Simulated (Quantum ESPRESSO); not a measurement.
# BaHfO3(001), BaO on both faces: a series in the number of cells, part 14 of 16

Aim: how the results for BaHfO3(001), BaO on both faces change with the number of cells.

Quantum ESPRESSO 7.5; plane-wave DFT, PBE, GBRV ultrasoft pseudopotentials.

So far. Step 17 (Relaxing the ions, 3 cells): The relaxation lowers the energy by 9 meV an atom. Step 21 (Relaxation with pw.x, 4 cells): The relaxation lowers the energy by 7 meV an atom.

### 25. Relaxation with pw.x, 5 cells

System of this step: BaHfO3(001), BaO on both faces, 5 cells. The cell holds 27 atoms: 6 Ba, 16 O and 5 Hf. Its edges and angles: a = 4.204 Å, b = 4.204 Å, c = 37.035 Å, α = 90.0°, β = 90.0°, γ = 90.0°. It derives from BaHfO3. Vacuum lies along c.

Input file m4.relax.in:

```
&control
  prefix = 'm4.relax'
  outdir = './out'
  pseudo_dir = './pseudo'
  nstep = 90
  forc_conv_thr = 6e-05
  calculation = 'relax'
  etot_conv_thr = 1e-07
/
&system
  ibrav = 0
  nat = 27
  ntyp = 3
  ecutwfc = 40
  ecutrho = 200
  occupations = 'fixed'
/
&electrons
  conv_thr = 1e-10
  mixing_beta = 0.4
  electron_maxstep = 120
/
&ions
/
ATOMIC_SPECIES
  Ba  137.3270  ba_pbe_v1.uspp.F.UPF
  O   15.9990  o_pbe_v1.2.uspp.F.UPF
  Hf  178.4900  hf_pbe_v1.uspp.F.UPF
CELL_PARAMETERS angstrom
  4.20402568300000 0.00000000000000 0.00000000000000
  0.00000000000000 4.20402568300000 0.00000000000000
  0.00000000000000 0.00000000000000 37.03546435023809
ATOMIC_POSITIONS crystal
  Ba  0.000000000000 0.000000000000 0.216216216216
  O   0.500000000000 0.500000000000 0.216216216216
  Hf  0.500000000000 0.500000000000 0.272972972973
  O   0.500000000000 0.000000000000 0.272972972973
  O   0.000000000000 0.500000000000 0.272972972973
  Ba  0.000000000000 0.000000000000 0.329729729730
  O   0.500000000000 0.500000000000 0.329729729730
  Hf  0.500000000000 0.500000000000 0.386486486486
  O   0.500000000000 0.000000000000 0.386486486486
  O   0.000000000000 0.500000000000 0.386486486486
  Ba  0.000000000000 0.000000000000 0.443243243243
  O   0.500000000000 0.500000000000 0.443243243243
  Hf  0.500000000000 0.500000000000 0.500000000000
  O   0.500000000000 0.000000000000 0.500000000000
  O   0.000000000000 0.500000000000 0.500000000000
  Ba  0.000000000000 0.000000000000 0.556756756757
  O   0.500000000000 0.500000000000 0.556756756757
  Hf  0.500000000000 0.500000000000 0.613513513514
  O   0.500000000000 0.000000000000 0.613513513514
  O   0.000000000000 0.500000000000 0.613513513514
  Ba  0.000000000000 0.000000000000 0.670270270270
  O   0.500000000000 0.500000000000 0.670270270270
  Hf  0.500000000000 0.500000000000 0.727027027027
  O   0.500000000000 0.000000000000 0.727027027027
  O   0.000000000000 0.500000000000 0.727027027027
  Ba  0.000000000000 0.000000000000 0.783783783784
  O   0.500000000000 0.500000000000 0.783783783784
K_POINTS automatic
  4 4 1 0 0 0
```

The run is started by

```bash
OMP_NUM_THREADS=1 mpirun -n 8 pw.x -nk 1 -in m4.relax.in > m4.relax.out
```

Output:

```text
[banner, memory and clock lines left out]
Program PWSCF v.7.5 starts
[...]
Message from routine setup:
[...]
number of electrons       =       216.00
     number of Kohn-Sham states=          108
     kinetic-energy cutoff     =      40.0000  Ry
     charge density cutoff     =     200.0000  Ry
[...]
number of k points=     6
[...]
Dense  grid:   210815 G-vectors     FFT dimensions: (  36,  36, 320)
[...]
negative rho (up, down):  1.161E+00 0.000E+00
     Starting wfcs are  207 randomized atomic wfcs
[...]
negative rho (up, down):  1.028E+00 0.000E+00
[...]
estimated scf accuracy    <    1034.45220002 Ry
[...]
negative rho (up, down):  8.670E-01 0.000E+00
[...]
estimated scf accuracy    <   40099.44125867 Ry
[...]
negative rho (up, down):  8.187E-01 0.000E+00
[...]
estimated scf accuracy    <   12745.42712357 Ry
[...]
negative rho (up, down):  7.944E-01 0.000E+00
[...]
estimated scf accuracy    <    2484.76782300 Ry
[...]
negative rho (up, down):  8.974E-01 0.000E+00
[...]
estimated scf accuracy    <    1864.22891018 Ry
[...]
negative rho (up, down):  9.298E-01 0.000E+00
[...]
estimated scf accuracy    <      58.10167591 Ry
[...]
negative rho (up, down):  1.006E+00 0.000E+00
[...]
estimated scf accuracy    <      42.20766214 Ry
[...]
negative rho (up, down):  9.988E-01 0.000E+00
[...]
estimated scf accuracy    <       6.25184913 Ry
[...]
negative rho (up, down):  1.040E+00 0.000E+00
[...]
estimated scf accuracy    <       4.41628287 Ry
[...]
negative rho (up, down):  1.106E+00 0.000E+00
[...]
estimated scf accuracy    <       6.07430803 Ry
[...]
negative rho (up, down):  1.120E+00 0.000E+00
[...]
estimated scf accuracy    <      18.43347705 Ry
[...]
negative rho (up, down):  1.056E+00 0.000E+00
[...]
estimated scf accuracy    <       3.86273819 Ry
[...]
negative rho (up, down):  1.091E+00 0.000E+00
[...]
estimated scf accuracy    <     246.31818347 Ry
[...]
negative rho (up, down):  1.058E+00 0.000E+00
[...]
estimated scf accuracy    <     191.24948031 Ry
[...]
negative rho (up, down):  1.056E+00 0.000E+00
[...]
estimated scf accuracy    <     242.66722000 Ry
[...]
negative rho (up, down):  1.052E+00 0.000E+00
[...]
estimated scf accuracy    <     247.04359065 Ry
[...]
negative rho (up, down):  1.022E+00 0.000E+00
[...]
estimated scf accuracy    <     249.63526933 Ry
[...]
negative rho (up, down):  1.115E+00 0.000E+00
[...]
estimated scf accuracy    <     259.34542497 Ry
[...]
negative rho (up, down):  1.161E+00 0.000E+00
[...]
estimated scf accuracy    <     283.59345361 Ry
[...]
negative rho (up, down):  1.118E+00 0.000E+00
[...]
estimated scf accuracy    <     299.44212769 Ry
[...]
negative rho (up, down):  1.266E+00 0.000E+00
[...]
estimated scf accuracy    <      94.40736088 Ry
[...]
negative rho (up, down):  1.155E+00 0.000E+00
[...]
estimated scf accuracy    <      16.88136711 Ry
[...]
negative rho (up, down):  1.137E+00 0.000E+00
[...]
estimated scf accuracy    <       2.91745333 Ry
[...]
negative rho (up, down):  1.116E+00 0.000E+00
[...]
estimated scf accuracy    <       1.76968065 Ry
[...]
negative rho (up, down):  1.106E+00 0.000E+00
[...]
estimated scf accuracy    <       1.27129436 Ry
[...]
negative rho (up, down):  1.103E+00 0.000E+00
[...]
estimated scf accuracy    <       0.20717579 Ry
[...]
negative rho (up, down):  1.104E+00 0.000E+00
[...]
estimated scf accuracy    <       0.10394211 Ry
[...]
negative rho (up, down):  1.104E+00 0.000E+00
[...]
estimated scf accuracy    <       0.09333014 Ry
[...]
negative rho (up, down):  1.104E+00 0.000E+00
[...]
estimated scf accuracy    <       0.08895168 Ry
[...]
negative rho (up, down):  1.109E+00 0.000E+00
[...]
estimated scf accuracy    <       0.08208844 Ry
[...]
negative rho (up, down):  1.103E+00 0.000E+00
[...]
estimated scf accuracy    <       0.04886774 Ry
[...]
negative rho (up, down):  1.103E+00 0.000E+00
[...]
estimated scf accuracy    <       0.03152742 Ry
[...]
negative rho (up, down):  1.103E+00 0.000E+00
[...]
estimated scf accuracy    <       0.01722450 Ry
[...]
negative rho (up, down):  1.105E+00 0.000E+00
[...]
estimated scf accuracy    <       0.00857617 Ry
[...]
negative rho (up, down):  1.105E+00 0.000E+00
[...]
estimated scf accuracy    <       0.00014275 Ry
[...]
negative rho (up, down):  1.104E+00 0.000E+00
[...]
estimated scf accuracy    <       0.00012022 Ry
[...]
negative rho (up, down):  1.104E+00 0.000E+00
[...]
estimated scf accuracy    <       0.00001642 Ry
[...]
negative rho (up, down):  1.104E+00 0.000E+00
[...]
estimated scf accuracy    <       0.00000899 Ry
[...]
negative rho (up, down):  1.105E+00 0.000E+00
[...]
estimated scf accuracy    <       0.00000206 Ry
[...]
negative rho (up, down):  1.104E+00 0.000E+00
[...]
estimated scf accuracy    <       0.00000035 Ry
[...]
negative rho (up, down):  1.104E+00 0.000E+00
[...]
estimated scf accuracy    <       0.00000011 Ry
[...]
negative rho (up, down):  1.104E+00 0.000E+00
[...]
estimated scf accuracy    <       0.00000004 Ry
[...]
negative rho (up, down):  1.104E+00 0.000E+00
[...]
estimated scf accuracy    <          1.8E-09 Ry
[...]
negative rho (up, down):  1.104E+00 0.000E+00
[...]
estimated scf accuracy    <          9.9E-10 Ry
[...]
negative rho (up, down):  1.104E+00 0.000E+00
[...]
highest occupied level (ev):     4.9237
!    total energy              =   -1737.41810781 Ry
     estimated scf accuracy    <          9.9E-11 Ry
[...]
one-electron contribution =  -16665.11290954 Ry
     hartree contribution      =    8421.16304986 Ry
     xc contribution           =    -663.41600264 Ry
     ewald contribution        =    7169.94775451 Ry
     convergence has been achieved in  45 iterations
     negative rho (up, down):  1.104E+00 0.000E+00
[...]
Total force =     0.067769     Total SCF correction =     0.000041
[...]
negative rho (up, down):  1.105E+00 0.000E+00
[...]
negative rho (up, down):  1.105E+00 0.000E+00
[...]
estimated scf accuracy    <       0.00230970 Ry
[...]
negative rho (up, down):  1.105E+00 0.000E+00
[...]
estimated scf accuracy    <       0.00167170 Ry
[...]
negative rho (up, down):  1.105E+00 0.000E+00
[...]
hartree contribution      =    8420.76259511 Ry
     xc contribution           =    -663.42891005 Ry
     ewald contribution        =    7168.99733850 Ry
     convergence has been achieved in  11 iterations
     negative rho (up, down):  1.105E+00 0.000E+00
[...]
Total force =     0.048056     Total SCF correction =     0.000015
[...]
negative rho (up, down):  1.107E+00 0.000E+00
[...]
negative rho (up, down):  1.107E+00 0.000E+00
[...]
estimated scf accuracy    <       0.00274570 Ry
[...]
negative rho (up, down):  1.107E+00 0.000E+00
[...]
estimated scf accuracy    <       0.00202778 Ry
[...]
negative rho (up, down):  1.107E+00 0.000E+00
[...]
estimated scf accuracy    <       0.00004185 Ry
[...]
negative rho (up, down):  1.107E+00 0.000E+00
[...]
estimated scf accuracy    <       0.00002537 Ry
[...]
negative rho (up, down):  1.107E+00 0.000E+00
[...]
estimated scf accuracy    <       0.00000247 Ry
[...]
negative rho (up, down):  1.107E+00 0.000E+00
[...]
estimated scf accuracy    <       0.00000180 Ry
[...]
negative rho (up, down):  1.107E+00 0.000E+00
[...]
estimated scf accuracy    <       0.00000012 Ry
[...]
negative rho (up, down):  1.107E+00 0.000E+00
[...]
estimated scf accuracy    <       0.00000012 Ry
[...]
negative rho (up, down):  1.107E+00 0.000E+00
[...]
estimated scf accuracy    <          3.2E-09 Ry
[...]
negative rho (up, down):  1.107E+00 0.000E+00
[...]
estimated scf accuracy    <          3.4E-09 Ry
[...]
negative rho (up, down):  1.107E+00 0.000E+00
[...]
highest occupied level (ev):     4.9789
!    total energy              =   -1737.42474163 Ry
     estimated scf accuracy    <          2.2E-11 Ry
[...]
one-electron contribution =  -16667.05152817 Ry
     hartree contribution      =    8422.32380488 Ry
     xc contribution           =    -663.44416125 Ry
     ewald contribution        =    7170.74714291 Ry
     convergence has been achieved in  11 iterations
     negative rho (up, down):  1.107E+00 0.000E+00
[...]
Total force =     0.038487     Total SCF correction =     0.000013
[...]
negative rho (up, down):  1.109E+00 0.000E+00
[...]
negative rho (up, down):  1.108E+00 0.000E+00
[...]
estimated scf accuracy    <       0.00509742 Ry
[...]
negative rho (up, down):  1.108E+00 0.000E+00
[...]
estimated scf accuracy    <       0.00353002 Ry
[...]
negative rho (up, down):  1.108E+00 0.000E+00
[...]
estimated scf accuracy    <       0.00007212 Ry
[...]
negative rho (up, down):  1.108E+00 0.000E+00
[...]
estimated scf accuracy    <       0.00003856 Ry
[...]
negative rho (up, down):  1.108E+00 0.000E+00
[...]
estimated scf accuracy    <       0.00000392 Ry
[...]
negative rho (up, down):  1.108E+00 0.000E+00
[...]
estimated scf accuracy    <       0.00000240 Ry
[...]
negative rho (up, down):  1.108E+00 0.000E+00
[...]
estimated scf accuracy    <       0.00000022 Ry
[...]
negative rho (up, down):  1.108E+00 0.000E+00
[...]
estimated scf accuracy    <       0.00000018 Ry
[...]
negative rho (up, down):  1.108E+00 0.000E+00
[...]
estimated scf accuracy    <          4.5E-09 Ry
[...]
negative rho (up, down):  1.108E+00 0.000E+00
[...]
estimated scf accuracy    <          5.6E-09 Ry
[...]
negative rho (up, down):  1.108E+00 0.000E+00
[...]
estimated scf accuracy    <          1.5E-10 Ry
[...]
negative rho (up, down):  1.108E+00 0.000E+00
[...]
highest occupied level (ev):     4.9295
!    total energy              =   -1737.42761566 Ry
     estimated scf accuracy    <          1.5E-11 Ry
[...]
one-electron contribution =  -16675.10674256 Ry
     hartree contribution      =    8425.98485496 Ry
     xc contribution           =    -663.46749951 Ry
     ewald contribution        =    7175.16177146 Ry
     convergence has been achieved in  12 iterations
     negative rho (up, down):  1.108E+00 0.000E+00
[...]
Total force =     0.028587     Total SCF correction =     0.000015
[...]
negative rho (up, down):  1.107E+00 0.000E+00
[...]
negative rho (up, down):  1.106E+00 0.000E+00
[...]
estimated scf accuracy    <       0.00986766 Ry
[...]
negative rho (up, down):  1.105E+00 0.000E+00
[...]
estimated scf accuracy    <       0.00729711 Ry
[...]
negative rho (up, down):  1.105E+00 0.000E+00
[...]
estimated scf accuracy    <       0.00014744 Ry
[...]
negative rho (up, down):  1.105E+00 0.000E+00
[...]
estimated scf accuracy    <       0.00006358 Ry
[...]
negative rho (up, down):  1.105E+00 0.000E+00
[...]
estimated scf accuracy    <       0.00000889 Ry
[...]
negative rho (up, down):  1.105E+00 0.000E+00
[...]
estimated scf accuracy    <       0.00000330 Ry
[...]
negative rho (up, down):  1.105E+00 0.000E+00
[...]
estimated scf accuracy    <       0.00000054 Ry
[...]
negative rho (up, down):  1.105E+00 0.000E+00
[...]
estimated scf accuracy    <       0.00000030 Ry
[...]
negative rho (up, down):  1.105E+00 0.000E+00
[...]
estimated scf accuracy    <       0.00000002 Ry
[...]
negative rho (up, down):  1.105E+00 0.000E+00
[...]
estimated scf accuracy    <       0.00000001 Ry
[...]
negative rho (up, down):  1.105E+00 0.000E+00
[...]
highest occupied level (ev):     4.8034
!    total energy              =   -1737.42938396 Ry
     estimated scf accuracy    <          7.6E-11 Ry
[...]
one-electron contribution =  -16690.45505650 Ry
     hartree contribution      =    8432.90789198 Ry
     xc contribution           =    -663.50431567 Ry
     ewald contribution        =    7183.62209624 Ry
     convergence has been achieved in  11 iterations
     negative rho (up, down):  1.105E+00 0.000E+00
[...]
Total force =     0.016727     Total SCF correction =     0.000022
[...]
highest occupied level (ev):     4.7286
!    total energy              =   -1737.42974800 Ry
     estimated scf accuracy    <          4.8E-13 Ry
[...]
one-electron contribution =  -16712.27972518 Ry
     hartree contribution      =    8443.61221163 Ry
     xc contribution           =    -663.52720728 Ry
     ewald contribution        =    7194.76497283 Ry
     convergence has been achieved in  10 iterations
     negative rho (up, down):  1.105E+00 0.000E+00
[...]
Total force =     0.000515     Total SCF correction =     0.000003
[...]
negative rho (up, down):  1.105E+00 0.000E+00
[...]
negative rho (up, down):  1.105E+00 0.000E+00
[...]
estimated scf accuracy    <       0.00000901 Ry
[...]
negative rho (up, down):  1.105E+00 0.000E+00
[...]
estimated scf accuracy    <       0.00000576 Ry
[...]
negative rho (up, down):  1.105E+00 0.000E+00
[...]
estimated scf accuracy    <       0.00000015 Ry
[...]
negative rho (up, down):  1.105E+00 0.000E+00
[...]
estimated scf accuracy    <       0.00000009 Ry
[...]
negative rho (up, down):  1.105E+00 0.000E+00
[...]
estimated scf accuracy    <       0.00000002 Ry
[...]
negative rho (up, down):  1.105E+00 0.000E+00
[...]
estimated scf accuracy    <          1.7E-09 Ry
[...]
negative rho (up, down):  1.105E+00 0.000E+00
[...]
estimated scf accuracy    <          7.6E-10 Ry
[...]
negative rho (up, down):  1.105E+00 0.000E+00
[...]
estimated scf accuracy    <          2.7E-11 Ry
[...]
negative rho (up, down):  1.105E+00 0.000E+00
[...]
estimated scf accuracy    <          7.8E-12 Ry
[...]
negative rho (up, down):  1.105E+00 0.000E+00
[...]
highest occupied level (ev):     4.7290
!    total energy              =   -1737.42974840 Ry
     estimated scf accuracy    <          1.3E-12 Ry
[...]
one-electron contribution =  -16715.30232419 Ry
     hartree contribution      =    8445.12418859 Ry
     xc contribution           =    -663.52808873 Ry
     ewald contribution        =    7196.27647593 Ry
     convergence has been achieved in  10 iterations
     negative rho (up, down):  1.105E+00 0.000E+00
[...]
```

Wall time 31 min (8 MPI ranks of Arm Neoverse V2, shared host); peak memory 2.3 GiB.

The steps of the relaxation (22 of 27):

```
step  energy less that of the first step (eV)  largest force (eV/Å)
   1                                   0.0000                0.9241
   2                                  -0.0510                0.7186
   3                                  -0.0903                0.5928
   5                                  -0.1534                0.2222
   6                                  -0.1558                0.1221
   7                                  -0.1576                0.0731
   8                                  -0.1580                0.0397
  10                                  -0.1582                0.0098
  11                                  -0.1583                0.0116
  12                                  -0.1583                0.0124
  13                                  -0.1583                0.0095
  15                                  -0.1584                0.0060
  16                                  -0.1584                0.0039
  17                                  -0.1584                0.0027
  18                                  -0.1584                0.0028
  20                                  -0.1584                0.0058
  21                                  -0.1584                0.0066
  22                                  -0.1584                0.0061
  23                                  -0.1584                0.0044
  25                                  -0.1584                0.0024
  26                                  -0.1584                0.0024
  27                                  -0.1584                0.0015
```

The atoms that moved most (Å):

```
atom     dx     dy      dz  length
Ba26  0.000  0.000  -0.124   0.124
 Ba1  0.000  0.000   0.124   0.124
 Hf3  0.000  0.000  -0.056   0.056
Hf23  0.000  0.000   0.056   0.056
  O4  0.000  0.000  -0.028   0.028
  O5  0.000  0.000  -0.028   0.028
 O24  0.000  0.000   0.028   0.028
 O25  0.000  0.000   0.028   0.028
```

The relaxation lowers the energy by 6 meV an atom.

Numbers from this step:

```
free energy                    : -23638.9360 eV
valence top, on the run's zero : 4.724 eV
```

[end of part 14 of 16]

[Logs are printed without paths, hosts, clocks, repeated set-up lines and the standing remarks that a program may print on its own settings, such as how far it seeks lower states.]

[Hosts, paths, dates, database ids (printed as entryN), source tags and the programs' standing remarks are cut or masked in the printed files.]

[Maps of the electrostatic potential energy from the unnamed code leave out the sawtooth potential of an applied field or a dipole correction, so their vacuum need not be flat; planar profiles and work functions include it.]
